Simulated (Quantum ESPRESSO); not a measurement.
Output of a Quantum ESPRESSO run (abridged):

```
     Message from routine setup:
     using ibrav=0 with symmetry is DISCOURAGED, use correct ibrav instead
     G-vector sticks info
     --------------------
     sticks:   dense  smooth     PW     G-vecs:    dense   smooth      PW
     Sum        1631    1305    393                40893    29391    4809

     bravais-lattice index     =            0
     lattice parameter (alat)  =      10.1849  a.u.
     unit-cell volume          =     614.3732 (a.u.)^3
     number of atoms/cell      =            6
     number of atomic types    =            2
     number of electrons       =       110.00
     number of Kohn-Sham states=           66
     kinetic-energy cutoff     =      50.0000  Ry
     charge density cutoff     =     250.0000  Ry
     scf convergence threshold =      1.0E-10
     mixing beta               =       0.7000
     number of iterations used =            8  plain     mixing
     Exchange-correlation= SLA  PW   PSX  PSC
                           (   1   4  10   8   0   0   0)

     crystal axes: (cart. coord. in units of alat)
               a(1) = (   0.441789   0.255067   0.860095 )
               a(2) = (  -0.441789   0.255067   0.860095 )
               a(3) = (   0.000000  -0.510134   0.860095 )

     reciprocal axes: (cart. coord. in units 2 pi/alat)
               b(1) = (  1.131761  0.653423  0.387554 )
               b(2) = ( -1.131761  0.653423  0.387554 )
               b(3) = (  0.000000 -1.306846  0.387554 )

     ./mg_pbesol_v1.4.uspp.F.UPF
     Pseudo is Ultrasoft, Zval = 10.0
     Using radial grid of  821 points,  7 beta functions with:
     Q(r) pseudized with  8 coefficients,  rinner =    1.200   1.200   1.200
                                                       1.200   1.200

     ./zn_pbesol_v1.uspp.F.UPF
     Pseudo is Ultrasoft, Zval = 20.0
     Using radial grid of  943 points,  6 beta functions with:
     Q(r) pseudized with  8 coefficients,  rinner =    1.100   1.100   1.100
                                                       1.100   1.100

     atomic species   valence    mass     pseudopotential
     Mg               10.00    24.30500     Mg( 1.00)
     Zn               20.00    65.38000     Zn( 1.00)

      6 Sym. Ops. (no inversion) found

   Cartesian axes

     site n.     atom                  positions (alat units)
         1        Mg     tau(   1) = (   0.0000000  -0.0000000   1.2901422  )
         2        Zn     tau(   2) = (  -0.2963116   0.0030924   0.8600948  )
         3        Zn     tau(   3) = (   0.1454777  -0.2581596   0.8600948  )
         4        Zn     tau(   4) = (   0.1508339   0.2550671   0.8600948  )
         5        Zn     tau(   5) = (   0.0000000  -0.0000000   2.1578299  )
         6        Zn     tau(   6) = (   0.0000000  -0.0000000   0.4224545  )

     number of k points=    19  Methfessel-Paxton smearing, width (Ry)=  0.0037
                       cart. coord. in units 2pi/alat
        k(    1) = (   0.0000000   0.0000000   0.0000000), wk =   0.0160000
        k(    2) = (   0.0000000  -0.2613691   0.0775108), wk =   0.0960000
        k(    3) = (   0.0000000  -0.5227382   0.1550217), wk =   0.0960000
   [... 16 lines left out ...]

     Dense  grid:    40893 G-vectors     FFT dimensions: (  54,  54,  54)

     Smooth grid:    29391 G-vectors     FFT dimensions: (  45,  45,  45)

     Initial potential from superposition of free atoms

     starting charge     109.6991, renormalised to     110.0000

     Self-consistent Calculation

     iteration #  1     ecut=    50.00 Ry     beta= 0.70
     Davidson diagonalization with overlap
     ethr =  1.00E-02,  avg # of iterations =  4.2

     Threshold (ethr) on eigenvalues was too large:
     Diagonalizing with lowered threshold

     Davidson diagonalization with overlap
     ethr =  6.57E-04,  avg # of iterations =  1.1

     total energy              =   -2430.94271058 Ry
     estimated scf accuracy    <       0.68624117 Ry

     iteration #  2     ecut=    50.00 Ry     beta= 0.70
     Davidson diagonalization with overlap
     ethr =  6.24E-04,  avg # of iterations =  2.8

     total energy              =   -2431.11641264 Ry
     estimated scf accuracy    <       1.30319995 Ry

     iteration #  3     ecut=    50.00 Ry     beta= 0.70
     Davidson diagonalization with overlap
     ethr =  6.24E-04,  avg # of iterations =  2.0
     Minimization algorithm failed to find Fermi energy: reverting to bisection
     Possible cause: smearing is larger than the electronic band-gap.

     total energy              =   -2431.33057823 Ry
     estimated scf accuracy    <       0.00621926 Ry

   [... 6 blocks of this kind left out ...]

     iteration # 10     ecut=    50.00 Ry     beta= 0.70
     Davidson diagonalization with overlap
     ethr =  1.35E-11,  avg # of iterations =  2.0

     total energy              =   -2431.33293876 Ry
     estimated scf accuracy    <          3.9E-10 Ry

     iteration # 11     ecut=    50.00 Ry     beta= 0.70
     Davidson diagonalization with overlap
     ethr =  3.57E-13,  avg # of iterations =  1.1

     End of self-consistent calculation

          k = 0.0000 0.0000 0.0000 (  3679 PWs)   bands (ev):

  -113.5560-113.5547-113.5113-113.5094-113.5094 -67.8728 -67.8728 -67.8640
   -67.8640 -67.8570 -67.8537 -67.8341 -67.8330 -67.8330 -67.8231 -67.8186
   -67.8186 -67.8127 -67.8055 -67.8055 -62.8285 -29.8006 -29.8006 -29.7995
   [... 6 lines left out ...]

          k = 0.0000-0.2614 0.0775 (  3685 PWs)   bands (ev):

  -113.5558-113.5548-113.5111-113.5096-113.5095 -67.8732 -67.8723 -67.8645
   -67.8637 -67.8565 -67.8539 -67.8349 -67.8333 -67.8323 -67.8238 -67.8189
   -67.8169 -67.8115 -67.8073 -67.8059 -62.8285 -29.8007 -29.8006 -29.7995
   [... 6 lines left out ...]

   [... 17 blocks of this kind left out ...]

     the Fermi energy is    12.9207 ev

!    total energy              =   -2431.33293876 Ry
     estimated scf accuracy    <          3.5E-11 Ry
     smearing contrib. (-TS)   =       0.00001822 Ry
     internal energy E=F+TS    =   -2431.33295698 Ry

     The total energy is F=E-TS. E is the sum of the following terms:
     one-electron contribution =   -1943.98992416 Ry
     hartree contribution      =    1005.55150731 Ry
     xc contribution           =    -225.28883944 Ry
     ewald contribution        =   -1267.60570069 Ry

     convergence has been achieved in  11 iterations

     Forces acting on atoms (cartesian axes, Ry/au):

     atom    1 type  1   force =    -0.00000000    0.00000000    0.00000000
     atom    2 type  2   force =     0.00031014   -0.00053718   -0.00000000
     atom    3 type  2   force =     0.00031014    0.00053718    0.00000000
     atom    4 type  2   force =    -0.00062029    0.00000000    0.00000000
     atom    5 type  2   force =     0.00000000    0.00000000   -0.00058329
     atom    6 type  2   force =     0.00000000    0.00000000    0.00058329

     Total force =     0.001355     Total SCF correction =     0.000005

          total   stress  (Ry/bohr**3)                   (kbar)     P=      -16.13
  -0.00017597   0.00000000   0.00000000          -25.89        0.00        0.00
   0.00000000  -0.00017597  -0.00000000            0.00      -25.89       -0.00
  -0.00000000  -0.00000000   0.00002308           -0.00       -0.00        3.39

   JOB DONE.
```

Task: Write an input that gives this output.

Result: Other spellings and defaults could give the same log, and not every line can be read from it. The input that was run (DFT, PBEsol, plane waves, GBRV 1.5 ultrasoft (PBESOL) pseudopotentials):

```fortran
&control
  calculation = 'scf'
  prefix = 'run'
  outdir = './tmp/'
  pseudo_dir = './'
  tprnfor = .true.
  tstress = .true.
/
&system
  ibrav = 0
  nat = 6
  ntyp = 2
  ecutwfc = 50
  ecutrho = 250
  occupations = 'smearing'
  smearing = 'mp'
  degauss = 0.0036749
/
&electrons
  conv_thr = 1.0d-10
  mixing_beta = 0.7
/
ATOMIC_SPECIES
Mg    24.3050  mg_pbesol_v1.4.uspp.F.UPF
Zn    65.3800  zn_pbesol_v1.uspp.F.UPF
ATOMIC_POSITIONS crystal
Mg    0.5000000000    0.5000000000    0.5000000000
Zn    0.0000000000    0.6707080000    0.3292920000
Zn    0.3292920000    0.0000000000    0.6707080000
Zn    0.6707080000    0.3292920000    0.0000000000
Zn    0.8362760000    0.8362760000    0.8362760000
Zn    0.1637240000    0.1637240000    0.1637240000
K_POINTS automatic
5 5 5  0 0 0
CELL_PARAMETERS bohr
   4.4995609771     2.5978227413     8.7599445035
  -4.4995609771     2.5978227413     8.7599445035
   0.0000000000    -5.1956454827     8.7599445035
```

The starting cell comes from a database of computed structures (which also holds hypothetical and non-ambient phases and stackings), without a prior relaxation at this level.
